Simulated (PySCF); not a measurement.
Gas-phase reaction: 3 H3SiNH2 + N = 2 SiH2(NH2)2 + SiH3

Computed with PySCF (xtb for GFN2) and rigid-rotor harmonic-oscillator thermochemistry at 1 bar. † marks an energy on the PBE0/def2-TZVP geometry and frequencies; other levels use their own. MP2 and CCSD(T) freeze the core. 6-31G* has spherical d functions here. Open shells (unrestricted): N (multiplicity 4), SiH3 (multiplicity 2); the rest are closed-shell singlets. GFN2 has no spin-polarisation term. B3LYP is the form with VWN-RPA correlation. H3SiNH2, SiH2(NH2)2: computed as isolated molecules; such fragments, hydroxides, amides, oligomers or adducts are transient or little studied in the gas. MP2 isn't extrapolated to the basis-set limit. CCSD(T) isn't extrapolated to the basis-set limit.

| level | ΔH°(298 K), kJ |
|---|---|
| B3LYP/6-31G* | -402 |
| BLYP/def2-TZVP† | ? |
| CCSD(T)/def2-SVP† | -353 |
| GFN2-xTB | ? |
| HF/6-31G* | -164 |
| M06-2X/def2-TZVP† | -444 |
| MP2/def2-TZVPP† | -434 |
| PBE0/def2-SVP† | -433 |
| PBE0/def2-TZVP | ? |
| LDA/def2-TZVP† | ? |
| ωB97M-V/def2-TZVP† | -434 |

Task: Complete the blanks.

Result: 
- BLYP/def2-TZVP†, ΔH°(298 K), kJ: -442
- GFN2-xTB, ΔH°(298 K), kJ: -683
- PBE0/def2-TZVP, ΔH°(298 K), kJ: -445
- LDA/def2-TZVP†, ΔH°(298 K), kJ: -563
